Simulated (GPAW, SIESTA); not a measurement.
A SIESTA input for a self-consistent single point of Ta₃N (P1, 4 atoms in the cell) (DFT, GGA PBEsol, numerical atomic orbitals TZP, PseudoDojo PBEsol standard norm-conserving potentials (rewritten from UPF to PSML)):

```
# files in the folder: Ta.psml N.psml (PseudoDojo PBEsol standard)
SystemName  Ta3N
SystemLabel siesta

NumberOfAtoms                4
NumberOfSpecies              2
%block ChemicalSpeciesLabel
  1 73 Ta
  2 7 N
%endblock ChemicalSpeciesLabel
LatticeConstant              1.0 Ang
%block LatticeVectors
     2.971576000    0.000000000    0.000000000
    -1.485788000    2.573460000    0.000000000
     0.000000000    0.000000000    7.373657000
%endblock LatticeVectors
AtomicCoordinatesFormat      Fractional
%block AtomicCoordinatesAndAtomicSpecies
     0.027401000   -0.005929000    0.493892000  1
     0.330159000    0.670416000    0.166997000  1
     0.653297000    0.310955000    0.834129000  1
    -0.010857000    0.024557000    0.004982000  2
%endblock AtomicCoordinatesAndAtomicSpecies

XC.functional                GGA
XC.authors                   PBEsol
PAO.BasisSize                TZP
PAO.EnergyShift              0.01 Ry
MeshCutoff                   300 Ry
%block kgrid.MonkhorstPack
    8   0   0  0.0
    0   8   0  0.0
    0   0   3  0.0
%endblock kgrid.MonkhorstPack
OccupationFunction           FD
ElectronicTemperature        0.1 eV

MaxSCFIterations             150
SCF.Mixer.Method             Pulay
SCF.Mixer.Weight             0.2
SCF.Mixer.History            8
SCF.DM.Tolerance             1.0E-05
Diag.ParallelOverK           true
WriteForces                  true
```

Problem. Translate this input to GPAW.

Solution. One input that does it (others would too):

```python
from ase import Atoms
from ase.units import GPa
from gpaw import GPAW, PW, FermiDirac

atoms = Atoms(['Ta', 'Ta', 'Ta', 'N'],
              cell=[[2.971576, 0.000000, 0.000000],
                    [-1.485788, 2.573460, 0.000000],
                    [0.000000, 0.000000, 7.373657]],
              scaled_positions=[[0.027401, -0.005929, 0.493892],
                                [0.330159, 0.670416, 0.166997],
                                [0.653297, 0.310955, 0.834129],
                                [-0.010857, 0.024557, 0.004982]],
              pbc=True)

calc = GPAW(mode=PW(900),
            xc='PBEsol',
            kpts={'size': (8, 8, 3), 'gamma': True},
            occupations=FermiDirac(0.1),
            nbands=-8,
            symmetry={'symmorphic': False, 'tolerance': 0.0005},
            maxiter=150,
            txt='-')

atoms.calc = calc

energy = atoms.get_potential_energy()
print('Energy (eV):', round(energy, 6))
forces = atoms.get_forces()
print('Forces (eV/Ang):')
print(forces.round(5))
stress = atoms.get_stress()
print('Stress (GPa, Voigt):', (stress / GPa).round(4))
```

Basis settings and potentials, where a program has them, do not carry over. This input uses DFT PBEsol, plane waves, GPAW PAW datasets PBEsol (made by gpaw-setup).

The starting cell comes from a database of computed structures (which also holds hypothetical and non-ambient phases and stackings), without a prior relaxation at this level. Its atoms were displaced at random from the sites of space group no. 164. For this run, on top of that: lattice scaled by 0.98.
